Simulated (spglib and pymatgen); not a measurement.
**In₂AgTe₃I in Cm**

Space group Cm (No. 8); a = 15.020 Å, b = 4.543 Å, c = 8.083 Å, α = γ = 90.00°, β = 98.38°

| atom | site | symmetry | x | y | z |
|---|---|---|---|---|---|
| In | 2a | m | 0.4372 | 0.0000 | 0.8126 |
| In | 2a | m | 0.1891 | 0.0000 | 0.0628 |
| Ag | 2a | m | 0.1913 | 0.5000 | 0.5526 |
| Te | 2a | m | 0.4943 | 0.5000 | 0.0195 |
| Te | 2a | m | 0.2578 | 0.5000 | 0.2481 |
| Te | 2a | m | 0.2475 | 0.0000 | 0.7420 |
| I | 2a | m | 0.4952 | 0.0000 | 0.4999 |

Problem. List all atoms of the conventional cell.

Solution. 14 atoms, in fractional coordinates:

```csv
atom,x,y,z
In,0.4372,0.0000,0.8126
In,0.9372,0.5000,0.8126
In,0.1891,0.0000,0.0628
In,0.6891,0.5000,0.0628
Ag,0.1913,0.5000,0.5526
Ag,0.6913,0.0000,0.5526
Te,0.4943,0.5000,0.0195
Te,0.9943,0.0000,0.0195
Te,0.2578,0.5000,0.2481
Te,0.7578,0.0000,0.2481
Te,0.2475,0.0000,0.7420
Te,0.7475,0.5000,0.7420
I,0.4952,0.0000,0.4999
I,0.9952,0.5000,0.4999
```

The structure is the DFT-relaxed one (GGA, GGA+U or r2SCAN) of Materials Project entry mp-1223909. (spglib and pymatgen; tolerance 0.01 Å.)
